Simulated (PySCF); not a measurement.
Gas-phase reaction: 3 AlCl2F + AlF3 ⇌ 2 ClF + 4 AlClF

Computed with PySCF and rigid-rotor harmonic-oscillator thermochemistry at 1 bar. Table values come from the NASA 1993 polynomials. After a fit of one offset per element over all species, the range-separated, M06-2X, PBE0/def2-QZVP and CCSD(T)/def2-TZVPP enthalpies, where run, lie to one side of the table for AlClF (+54 kJ/mol): a fault of the table's entry, another state or a shared error of the levels is possible; this was not checked at source. † marks an energy on the PBE0/def2-TZVP geometry and frequencies; other levels use their own. CCSD(T) freezes the core. Open shells (unrestricted): AlClF (multiplicity 2); the rest are closed-shell singlets. For this reaction the table lies outside the span of B3LYP, CCSD(T), M06-2X, MP2, PBE0, r2SCAN, ωB97M-V, ωB97X-V in their largest bases here; which side is off was not settled. CCSD(T) isn't extrapolated to the basis-set limit; its ΔH°(298 K) is 1776.9 kJ in def2-SVP and 1760.6 kJ in def2-TZVPP. The harmonic model lacks anharmonicity and excited electronic states, which grow with temperature; levels with a mode under 35 cm⁻¹ are left out. The table's entry may be an old estimate for AlCl2F, AlF3, ClF, AlClF (not checked at source).

ΔH° and ΔS° at 298 K: table 1523 kJ, 357 J/K; CCSD(T)/def2-TZVPP† 1761 kJ, 359 J/K; PBE/def2-SVP 1652 kJ, 359 J/K; PBE/def2-TZVP† 1609 kJ, 359 J/K.

Task: With the heat capacities included, give log10 K at 500, 600, 1000, 1400, 1600 K for each.

Result: 
```
T (K)   table  CCSD(T)/def2-TZVPP†  PBE/def2-SVP  PBE/def2-TZVP†
-----  ------  -------------------  ------------  --------------
500    -140.5               -165.2        -153.9          -149.4
600    -114.1               -134.6        -125.2          -121.4
1000    -61.3                -73.6         -67.9           -65.7
1400    -38.8                -47.6         -43.5           -41.9
1600    -31.9                -39.5         -35.9           -34.5
```
Ten kJ in ΔG° is worth 1.04 decades in K at 500 K and 0.33 at 1600 K. Holding ΔH° and ΔS° at their 298 K values would give -31.1 (table), -38.7 (CCSD(T)/def2-TZVPP†), -35.2 (PBE/def2-SVP) at 1600 K.
